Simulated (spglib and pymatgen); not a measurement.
Space group R3m, hexagonal axes (No. 160); a = 4.494 Å, b = 4.494 Å, c = 21.996 Å, α = 90.00°, β = 90.00°, γ = 120.00°

```json
[
 {"atom": "Cd", "site": "3a", "symmetry": "3m", "x": "0.0000", "y": "0.0000", "z": "0.9950"},
 {"atom": "Cd", "site": "3a", "symmetry": "3m", "x": "0.0000", "y": "0.0000", "z": "0.5050"},
 {"atom": "Te", "site": "3a", "symmetry": "3m", "x": "0.0000", "y": "0.0000", "z": "0.3760"},
 {"atom": "Se", "site": "3a", "symmetry": "3m", "x": "0.0000", "y": "0.0000", "z": "0.8741"}
]
```

Question: Do the factor-group analysis of the Γ-point phonons.

Answer: Point group 3m, 4 atoms in the primitive cell, 12 modes. Γ = 4A1 + 4E. Acoustic: A1 + E. IR active: 3A1 + 3E. Raman active: 3A1 + 3E. Silent: none. (Labels as in phonopy's character tables, standard setting.)

Question: Can this crystal be polar, piezoelectric or chiral, and how many independent tensor components has it?

Answer: 
| Quantity | Result |
|---|---|
| Point group | 3m |
| Centre of inversion | no |
| Chiral (Sohncke) group | no |
| Spontaneous polarisation | allowed, components z |
| Dielectric tensor | 2 independent; non-zero ε11, ε22, ε33 |
| Piezoelectric tensor | 4 independent; non-zero d15, d16, d21, d22, d24, d31, d32, d33 |
| Elastic tensor | 6 independent; non-zero C11, C12, C13, C14, C22, C23, C24, C33, C44, C55, C56, C66 |

(Cartesian frame: a along x, b in the xy plane; Voigt indices.)

Coordinates from mp-1226940 of the Materials Project (computed, not measured). (spglib and pymatgen; tolerance 0.01 Å.)
